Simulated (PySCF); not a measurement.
C₁₀H₁₂, SMILES CC/C=C\c1ccccc1 (GFN2-xTB optimised geometry):

```
22

C     -2.819    -1.889     2.917
C     -2.406    -1.097     1.679
C     -1.685    -1.970     0.701
C     -0.592    -1.666     0.007
C      0.122    -0.388     0.000
C     -0.542     0.837    -0.038
C      0.169     2.023    -0.047
C      1.553     2.009    -0.019
C      2.225     0.798     0.000
C      1.517    -0.388     0.000
H     -3.341    -1.247     3.623
H     -1.942    -2.301     3.412
H     -3.478    -2.711     2.647
H     -1.772    -0.259     1.973
H     -3.306    -0.690     1.205
H     -2.101    -2.964     0.599
H     -0.138    -2.436    -0.607
H     -1.619     0.857    -0.094
H     -0.360     2.964    -0.081
H      2.106     2.937    -0.023
H      3.306     0.779     0.010
H      2.045    -1.332     0.014
```

Method: B3LYP/def2-SVP (PySCF).

Q: What are the frontier orbital energies and the dipole moment?

A: HOMO-2 -7.71 eV, HOMO-1 -6.99 eV, HOMO -6.24 eV, LUMO -0.70 eV, LUMO+1 -0.15 eV; dipole moment 0.34 D.

On the same geometry PySCF 2.14.0 with PBE/def2-SVP gives HOMO-2 -6.80 eV, HOMO-1 -6.22 eV, HOMO -5.50 eV, LUMO -1.43 eV, LUMO+1 -0.93 eV; dipole moment 0.38 D.

Meta-Löwdin charges at B3LYP/def2-SVP: C1 -0.28, C2 -0.16, C3 -0.09, C4 -0.12, C5 0.01, C6 -0.11, C7 -0.10, C8 -0.10, C9 -0.10, C10 -0.11, H11 0.09, H12 0.09, H13 0.09, H14 0.10, H15 0.09, H16 0.09, H17 0.10, H18 0.10, H19 0.10, H20 0.10, H21 0.10, H22 0.10.
